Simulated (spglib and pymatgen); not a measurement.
Hf5Al3N in P6₃/mcm

Space group P6₃/mcm (No. 193); a = 8.090 Å, b = 8.090 Å, c = 5.666 Å, α = 90.00°, β = 90.00°, γ = 120.00°

| atom | site | symmetry | x | y | z |
|---|---|---|---|---|---|
| Hf | 4d | 3.2 | 0.3333 | 0.6667 | 0.0000 |
| Hf | 6g | m2m | 0.2241 | 0.2241 | 0.7500 |
| Al | 6g | m2m | 0.4034 | 0.4034 | 0.2500 |
| N | 2b | -3.m | 0.0000 | 0.0000 | 0.0000 |

Decompose the zone-centre vibrations into irreducible representations and say which are IR or Raman active.

Point group 6/mmm, 18 atoms in the primitive cell, 54 modes. Γ = 2A1g + 3A2g + B1g + 2B2g + 3E1g + 5E2g + 4A2u + 4B1u + 2B2u + 6E1u + 4E2u. Acoustic: A2u + E1u. IR active: 3A2u + 5E1u. Raman active: 2A1g + 3E1g + 5E2g. Silent: 3A2g + B1g + 2B2g + 4B1u + 2B2u + 4E2u. (Labels as in phonopy's character tables, standard setting.)

Structure: Materials Project mp-977347, relaxed with DFT. Analysis: spglib and pymatgen, 0.01 Å.
